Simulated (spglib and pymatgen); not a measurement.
**Y3Ho: a form to analyse**

This cell was written in a non-standard basis with a shifted origin.

```xyz
8
Lattice="-7.2541 0.0000 -5.8392 -3.6270 6.2822 0.0000 7.2541 0.0000 0.0000" Properties=species:S:1:pos:R:3 pbc="T T T"
Ho     1.1971     3.7352    -0.9264
Ho    -2.4299     5.8292    -3.8460
Y     -0.6087     2.6926    -3.8460
Y      3.0029     0.5896    -0.9264
Y     -4.2512     2.6926    -3.8460
Y     -2.4299     3.7441    -0.9264
Y     -6.0570     5.8203    -3.8460
Y     -0.6087     0.5896    -0.9264
```

Problem. Determine the space group and list the independent atoms.

Solution. Hexagonal, point group 6/mmm, Pearson symbol hP8; the primitive cell holds 8 atoms. Sites, in one of the equivalent choices of origin:

Space group P6₃/mmc (No. 194); a = b = 7.254 Å, c = 5.839 Å, α = β = 90.00°, γ = 120.00°

| atom | site | symmetry | x | y | z |
|---|---|---|---|---|---|
| Y | 6h | mm2 | 0.1674 | 0.3348 | 0.2500 |
| Ho | 2d | -6m2 | 0.6667 | 0.3333 | 0.2500 |

Coordinates from mp-1187798 of the Materials Project (computed, not measured). Analysis: spglib and pymatgen, 0.01 Å.
